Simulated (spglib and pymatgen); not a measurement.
NbVO5: a form to analyse

The cell below is in an arbitrary setting: basis, origin, orientation and order of atoms are not standard.

```yaml
crystal:
  lattice:
    - [11.99088, 0.00000, -7.03719]
    - [-11.99088, 0.00000, 0.00000]
    - [11.99088, 5.59949, 7.03719]
  atoms:
    - { symbol: Nb, position: [0.57681, 0.67295, 0.57268] }
    - { symbol: Nb, position: [0.39081, 0.98695, 0.57268] }
    - { symbol: Nb, position: [0.57681, 0.55437, 0.07268] }
    - { symbol: Nb, position: [0.39081, 0.86837, 0.07268] }
    - { symbol: O, position: [0.48381, 0.27066, 0.32268] }
    - { symbol: O, position: [0.82783, 0.49204, 0.32403] }
    - { symbol: O, position: [0.32513, 0.73462, 0.32133] }
    - { symbol: O, position: [0.98381, 0.27066, 0.32268] }
    - { symbol: O, position: [0.82783, 0.74002, 0.82403] }
    - { symbol: O, position: [0.48381, 0.27066, 0.82268] }
    - { symbol: O, position: [0.13979, 0.04928, 0.32133] }
    - { symbol: O, position: [0.70549, 0.94757, 0.57268] }
    - { symbol: O, position: [0.26213, 0.59375, 0.07268] }
    - { symbol: O, position: [0.32513, 0.48664, 0.82133] }
    - { symbol: O, position: [0.41035, 0.52387, 0.07268] }
    - { symbol: O, position: [0.55727, 0.17079, 0.07268] }
    - { symbol: O, position: [0.13979, 0.80130, 0.82133] }
    - { symbol: O, position: [0.98381, 0.27066, 0.82268] }
    - { symbol: O, position: [0.55727, 0.01745, 0.57268] }
    - { symbol: O, position: [0.26213, 0.00421, 0.57268] }
    - { symbol: O, position: [0.70549, 0.53711, 0.07268] }
    - { symbol: O, position: [0.64249, 0.80670, 0.32403] }
    - { symbol: O, position: [0.41035, 0.37053, 0.57268] }
    - { symbol: O, position: [0.64249, 0.05468, 0.82403] }
    - { symbol: V, position: [0.76327, 0.45401, 0.07268] }
    - { symbol: V, position: [0.76327, 0.14623, 0.57268] }
    - { symbol: V, position: [0.20435, 0.39509, 0.07268] }
    - { symbol: V, position: [0.20435, 0.08731, 0.57268] }
```

### Question
Determine the space group and list the independent atoms.

### Answer
Orthorhombic, point group mmm, Pearson symbol oP28; the primitive cell holds 28 atoms. Sites, in one of the equivalent choices of origin:

Space group Pnma (No. 62); a = 11.991 Å, b = 5.599 Å, c = 7.037 Å, α = β = γ = 90.00°

```
atom  site  symmetry       x       y       z
----  ----  --------  ------  ------  ------
Nb      4c       .m.  0.4407  0.2500  0.3430
V       4c       .m.  0.1539  0.2500  0.5295
O       4a        -1  0.0000  0.0000  0.0000
O       4c       .m.  0.0767  0.2500  0.3235
O       8d         1  0.1240  0.0014  0.6573
O       4c       .m.  0.2948  0.2500  0.4717
```

Structure: Materials Project mp-753993, relaxed with DFT. By spglib and pymatgen, symprec 0.01 Å.
